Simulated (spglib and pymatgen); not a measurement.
# Mn₃C: a form to analyse

An unreduced description of a crystal follows.

```cif
data_C4Mn12
_chemical_formula_sum 'C4 Mn12'
_space_group_name_H-M_alt 'P 1'
_space_group_IT_number 1
_cell_length_a 6.70420
_cell_length_b 4.93946
_cell_length_c 4.43668
_cell_angle_alpha 90.000
_cell_angle_beta 90.000
_cell_angle_gamma 90.000
loop_
_space_group_symop_operation_xyz
  'x, y, z'
loop_
_atom_site_label
_atom_site_type_symbol
_atom_site_fract_x
_atom_site_fract_y
_atom_site_fract_z
_atom_site_occupancy
C1 C 0.18354 0.99505 0.68538 1
C2 C 0.68354 0.75187 0.81660 1
C3 C 0.68354 0.25187 0.18538 1
C4 C 0.18354 0.49505 0.31660 1
Mn1 Mn 0.68354 0.90486 0.41143 1
Mn2 Mn 0.86770 0.05889 0.90888 1
Mn3 Mn 0.49938 0.05889 0.90888 1
Mn4 Mn 0.86770 0.55889 0.09310 1
Mn5 Mn 0.18354 0.34206 0.91143 1
Mn6 Mn 0.36770 0.68803 0.59310 1
Mn7 Mn 0.99938 0.68803 0.59310 1
Mn8 Mn 0.99938 0.18803 0.40888 1
Mn9 Mn 0.36770 0.18803 0.40888 1
Mn10 Mn 0.18354 0.84206 0.09055 1
Mn11 Mn 0.49938 0.55889 0.09310 1
Mn12 Mn 0.68354 0.40486 0.59055 1
```

Question: What is the symmetry of this crystal? Give space group, standard cell and sites.

Answer: Orthorhombic, point group mmm, Pearson symbol oP16; the primitive cell holds 16 atoms. Sites, in one of the equivalent choices of origin:

Space group Pnma (No. 62); a = 4.9395 Å, b = 6.7042 Å, c = 4.4367 Å, α = 90.00°, β = 90.00°, γ = 90.00°

| atom | site | symmetry | x | y | z |
|---|---|---|---|---|---|
| Mn | 8d | 1 | 0.1854 | 0.0658 | 0.1579 |
| Mn | 4c | .m. | 0.0314 | 0.2500 | 0.6604 |
| C | 4c | .m. | 0.3784 | 0.2500 | 0.4344 |

The structure is the DFT-relaxed one (GGA, GGA+U or r2SCAN) of Materials Project entry mp-1188188. (spglib and pymatgen; tolerance 0.01 Å.)
